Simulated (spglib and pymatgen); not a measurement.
An unreduced description of a crystal follows.

```
Na2CrH2F8
1.0
   -2.97244    -3.66862    -2.78143
   -5.95045    -2.70622     3.01122
    1.71280     6.03240    -2.00651
Cr F H Na
1 8 2 2
Direct
  0.12653   0.98333   0.41322
  0.40167   0.52346   0.68836
  0.76071   0.83976   0.04740
  0.85139   0.44320   0.13808
  0.90418   0.30491   0.51415
  0.22746   0.98163   0.19087
  0.34888   0.66175   0.31229
  0.02560   0.98503   0.63557
  0.49235   0.12690   0.77904
  0.69046   0.32940   0.97715
  0.56260   0.63726   0.84929
  0.36411   0.24575   0.17564
  0.88895   0.72091   0.65080
```

Question: Find the space group, the conventional cell and the occupied Wyckoff positions.

Answer: Monoclinic, point group 2/m, Pearson symbol mS26; the primitive cell holds 13 atoms. Sites, in one of the equivalent choices of origin:

Space group C2/m (No. 12); a = 7.4337 Å, b = 8.0538 Å, c = 5.4862 Å, α = γ = 90.00°, β = 114.30°

```json
[
 {"atom": "Na", "site": "4h", "symmetry": "2", "x": "0.5000", "y": "0.2376", "z": "0.5000"},
 {"atom": "Cr", "site": "2a", "symmetry": "2/m", "x": "0.0000", "y": "0.0000", "z": "0.0000"},
 {"atom": "H", "site": "4i", "symmetry": "m", "x": "0.1539", "y": "0.5000", "z": "0.2179"},
 {"atom": "F", "site": "8j", "symmetry": "1", "x": "0.1599", "y": "0.1616", "z": "0.2207"},
 {"atom": "F", "site": "4i", "symmetry": "m", "x": "0.1436", "y": "0.0000", "z": "0.7777"},
 {"atom": "F", "site": "4i", "symmetry": "m", "x": "0.0401", "y": "0.5000", "z": "0.2650"}
]
```

Structure: Materials Project mp-973225, relaxed with DFT. By spglib and pymatgen, symprec 0.01 Å.
